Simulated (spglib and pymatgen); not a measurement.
NdGeRh in Pnma

```cif
data_Ge4Nd4Rh4
_chemical_formula_sum 'Nd4 Ge4 Rh4'
_space_group_name_H-M_alt 'Pnma'
_space_group_IT_number 62
_space_group_name_Hall '-P 2ac 2n'
_cell_length_a 7.31725
_cell_length_b 4.48835
_cell_length_c 7.25236
_cell_angle_alpha 90.000
_cell_angle_beta 90.000
_cell_angle_gamma 90.000
loop_
_space_group_symop_operation_xyz
  'x, y, z'
  '-x, -y, -z'
  '-x+1/2, -y, z+1/2'
  'x+1/2, y, -z+1/2'
  'x+1/2, -y+1/2, -z+1/2'
  '-x+1/2, y+1/2, z+1/2'
  '-x, y+1/2, -z'
  'x, -y+1/2, z'
loop_
_atom_site_label
_atom_site_type_symbol
_atom_site_symmetry_multiplicity
_atom_site_Wyckoff_symbol
_atom_site_fract_x
_atom_site_fract_y
_atom_site_fract_z
_atom_site_occupancy
Nd1 Nd 4 c 0.48218 0.25000 0.31657 1
Ge1 Ge 4 c 0.19793 0.75000 0.39340 1
Rh1 Rh 4 c 0.14475 0.25000 0.57142 1
```

**Question.** How many optical modes are there at Γ, of which symmetry, and which show in IR and Raman spectra?

**Answer.** Point group mmm, 12 atoms in the primitive cell, 36 modes. Γ = 6Ag + 3B1g + 6B2g + 3B3g + 3Au + 6B1u + 3B2u + 6B3u. Acoustic: B1u + B2u + B3u. IR active: 5B1u + 2B2u + 5B3u. Raman active: 6Ag + 3B1g + 6B2g + 3B3g. Silent: 3Au. (Labels as in phonopy's character tables, standard setting.)

Coordinates from mp-21044 of the Materials Project (computed, not measured). Worked out with spglib and pymatgen to 0.01 Å.
